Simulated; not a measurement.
Related cells compared by their volume per atom.

Cell A: TlCl (rock salt, Fm-3m), 2 atoms in the cell; this is a cell whose start was taken from, or built on, an entry of a structure database, and that this text hasn't matched to a measured one, k-point mesh 10×10×10 on the run's own vectors.
```
TlCl
1.0
    0.00000     3.23205     3.23205
    3.23205     0.00000     3.23205
    3.23205     3.23205     0.00000
Tl Cl
1 1
Direct
  0.00000   0.00000   0.00000
  0.50000   0.50000   0.50000
```

Cell B: TlCl (CsCl type, Pm-3m), 2 atoms in the cell, k-point mesh 10×10×10 on the run's own vectors.
```yaml
crystal:
  lattice:
    - [3.91770, 0.00000, 0.00000]
    - [0.00000, 3.91770, 0.00000]
    - [0.00000, 0.00000, 3.91770]
  atoms:
    - { symbol: Tl, position: [0.00000, 0.00000, 0.00000] }
    - { symbol: Cl, position: [0.50000, 0.50000, 0.50000] }
```

Computed with an electronic-structure code (plane waves, PAW), the program's default PAW set. Each column's cells are at rest at that level. The structures are the rest points that the relaxations reached, not proven lowest. The meshes named are those of the closing points.

Values (Å³):

```json
[
 {"system": "A", "PBE+D3(BJ)": "33.76"},
 {"system": "B", "PBE+D3(BJ)": "30.07"}
]
```

With PBE+D3(BJ) the value of A exceeds that of B by 3.69 Å³.

The program is an electronic-structure code.
